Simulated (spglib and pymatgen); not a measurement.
```cif
data_Gd3Li3Se6
_chemical_formula_sum 'Li3 Gd3 Se6'
_space_group_name_H-M_alt 'R-3m :H'
_space_group_IT_number 166
_space_group_name_Hall '-R 3 2"'
_cell_length_a 4.10348
_cell_length_b 4.10348
_cell_length_c 19.38838
_cell_angle_alpha 90.000
_cell_angle_beta 90.000
_cell_angle_gamma 120.000
loop_
_atom_site_label
_atom_site_type_symbol
_atom_site_symmetry_multiplicity
_atom_site_Wyckoff_symbol
_atom_site_fract_x
_atom_site_fract_y
_atom_site_fract_z
_atom_site_occupancy
Li1 Li 3 b 0.00000 0.00000 0.50000 1
Gd1 Gd 3 a 0.00000 0.00000 0.00000 1
Se1 Se 6 c 0.00000 0.00000 0.24835 1
```

Question: How many optical modes are there at Γ, of which symmetry, and which show in IR and Raman spectra?

Answer: Point group -3m, 4 atoms in the primitive cell, 12 modes. Γ = A1g + Eg + 3A2u + 3Eu. Acoustic: A2u + Eu. IR active: 2A2u + 2Eu. Raman active: A1g + Eg. Silent: none. (Labels as in phonopy's character tables, standard setting.)

Question: State what symmetry allows for the dielectric, piezoelectric and elastic tensors.

Answer: 
```
Property                                                                                               Value
------------------------  ----------------------------------------------------------------------------------
Point group                                                                                              -3m
Centre of inversion                                                                                      yes
Chiral (Sohncke) group                                                                                    no
Spontaneous polarisation                                                                           forbidden
Dielectric tensor                                                      2 independent; non-zero ε11, ε22, ε33
Piezoelectric tensor                                                                                all zero
Elastic tensor            6 independent; non-zero C11, C12, C13, C14, C22, C23, C24, C33, C44, C55, C56, C66
```

(Cartesian frame: a along x, b in the xy plane; Voigt indices.)

The structure is the DFT-relaxed one (GGA, GGA+U or r2SCAN) of Materials Project entry mp-15792. Analysis: spglib and pymatgen, 0.01 Å.
